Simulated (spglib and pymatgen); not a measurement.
Simulated powder pattern, Fe Kα, λ = 1.93735 Å (kinematic, ideal powder, no thermal factors, no anomalous dispersion; the 14 strongest lines at most, above 1 %, up to 2θ = 90°):

| 2θ (°) | I/Imax (%) |
|---|---|
| 28.71 | 100 |
| 30.74 | 80 |
| 31.28 | 28 |
| 34.89 | 27 |
| 35.49 | 42 |
| 36.18 | 25 |
| 37.60 | 36 |
| 40.87 | 27 |
| 49.24 | 27 |
| 54.06 | 28 |
| 54.80 | 25 |
| 55.72 | 29 |
| 56.34 | 27 |
| 59.45 | 27 |

Task: To which candidate does the pattern belong?
A) BaCaCrF7, P2/c (No. 13), a = 5.5065 Å, b = 5.5482 Å, c = 19.9811 Å, α = γ = 90.00°, β = 104.01°
B) SrCaCrF7, Pnma (No. 62), a = 8.0947 Å, b = 7.4108 Å, c = 10.0124 Å, α = β = γ = 90.00°
C) BaCaCuF7, P2₁/c (No. 14), a = 5.6885 Å, b = 10.4844 Å, c = 9.9608 Å, α = γ = 90.00°, β = 92.07°

Result: A, BaCaCrF7, P2/c (No. 13), a = 5.5065 Å, b = 5.5482 Å, c = 19.9811 Å, α = γ = 90.00°, β = 104.01°

Other candidates: BaCaCuF7, DFT-relaxed, Materials Project mp-1044511; SrCaCrF7, DFT-relaxed, Materials Project mp-1208686.

The structure is the DFT-relaxed one (GGA, GGA+U or r2SCAN) of Materials Project entry mp-560577. Analysis: spglib and pymatgen, 0.01 Å.
